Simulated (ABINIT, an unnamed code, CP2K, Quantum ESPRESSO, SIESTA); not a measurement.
**Tc₃Pt (P1, 4 atoms in the cell) computed with different codes at matched settings**

Self-consistent single point.

```
Tc3Pt
1.0
    2.76231     0.00000     0.00000
   -1.38115     2.39223     0.00000
    0.00000     0.00000     8.95574
Tc Pt
3 1
Direct
  0.01807   0.00721   0.00037
  0.32258   0.65382   0.75791
  0.32420   0.66965   0.23554
  0.00182   0.00265   0.50617
```

All programs got the same cell, k-point mesh and kind of occupations (in the unnamed code's words: kpoints.mp_grid.grid = 8 8 2; scf.occupations.method = fermi_dirac; scf.occupations.width = 0.1 eV); potentials, basis and cutoffs are each program's usual ones.

| code | model | pressure (GPa) | largest force (eV/Å) | k-points | cutoff |
|---|---|---|---|---|---|
| SIESTA | GGA PBEsol, numerical atomic orbitals DZP, PseudoDojo PBEsol standard norm-conserving potentials (rewritten from UPF to PSML) | -7.83 | 1.206 | 77 | grid 400 Ry |
| unnamed code | PBEsol, PAW files | -10.30 | 0.889 | 68 | default |
| CP2K | PBEsol, GPW, DZVP-MOLOPT-SR-GTH basis, GTH-PBE potentials (GTH_POTENTIALS) | -9.58 | 0.980 | 68 | grid 500 Ry |
| ABINIT | PBEsol, norm-conserving pseudopotentials (PseudoDojo nc-sr-04 PBEsol standard) | -10.21 | 0.914 | 68 | 42 Ha |
| Quantum ESPRESSO | PBEsol, GBRV 1.5 ultrasoft (PBESOL) pseudopotentials | -11.06 | 0.889 | 68 | 40 Ry |

Size of the force on each atom (eV/Å): Sizes of forces hide their directions.

```tsv
code	Tc1	Tc2	Tc3	Pt4
SIESTA	0.359	0.243	1.206	0.741
unnamed code	0.227	0.249	0.889	0.543
CP2K	0.237	0.286	0.980	0.582
ABINIT	0.233	0.264	0.914	0.544
Quantum ESPRESSO	0.228	0.252	0.889	0.540
```

The spread over the programs that give each value: pressure within 3.23 GPa; largest force within 0.317 eV/Å.

The starting cell comes from a database of computed structures (which also holds hypothetical and non-ambient phases and stackings), without a prior relaxation at this level. Its atoms were displaced at random from the sites of space group no. 187. On the unnamed code's run: Spin-orbit coupling is off. Spin polarisation is off. In the base run, with a pressure of about -10 GPa the cell is away from its equilibrium volume at this level. Without a gap this mesh is coarse (it stands for a supercell whose shortest vector is 18 Å).

Task: Why do the programs differ, and what cannot be compared?

Result: Differences of this kind can come from the potentials, where these differ, and from what each basis and cutoff leave unconverged. The valence holds different numbers of electrons (SIESTA 63, the unnamed code 63, CP2K 63, ABINIT 63, Quantum ESPRESSO 61). The zero of total energies and Fermi levels follows the potentials and each program's conventions, so they are not compared here. SIESTA and CP2K use small atom-centred bases, whose incompleteness enters pressures, forces and empty levels differently from a plane-wave cutoff. The unnamed code's pressure is given at a fixed set of plane waves, as the other plane-wave codes print theirs. The programs reduce the same mesh by symmetry to different extents, which changes the work and not the result. In the pressure, SIESTA (by 2.47) lies more than 1 GPa from the median of the plane-wave programs. In the force vectors, SIESTA (by 0.319) and CP2K (by 0.092) lie more than 0.08 eV/Å from the median of the plane-wave programs.

The shared mesh is coarse (it stands for a supercell whose shortest vector is 18 Å), so the values are not converged in it.

Left out of this page: Elk and FLEUR (stopped by limits of time or memory).

Keys are those of the unnamed code.
